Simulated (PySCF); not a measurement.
Gas-phase reaction: 3 GeH4 + Si2O2 = 2 H3SiGeH3 + GeO2

Energies from PySCF, thermal terms from the rigid-rotor harmonic-oscillator model, ideal gas at 1 bar. † marks an energy on the PBE0/def2-TZVP geometry and frequencies; other levels use their own. MP2 freezes the core. All species are closed-shell singlets. Ge: all electrons, no relativistic terms. Si2O2, GeO2: computed as isolated molecules; such fragments, hydroxides, amides, oligomers or adducts are transient or little studied in the gas. MP2 isn't extrapolated to the basis-set limit.

PBE0/def2-TZVP gives ΔH°(298 K) = 289 kJ.

What do PBE/def2-SVP, M06-2X/def2-TZVP†, MP2/def2-SVP† give?

PBE/def2-SVP: 227 kJ; M06-2X/def2-TZVP†: 342 kJ; MP2/def2-SVP†: 252 kJ. For scale, ΔH°(298 K) is 289 kJ at this level, 351 kJ at ωB97M-V/def2-TZVP†, and runs from 58 to 404 kJ over the 20 levels computed († marks an energy on the PBE0/def2-TZVP geometry).
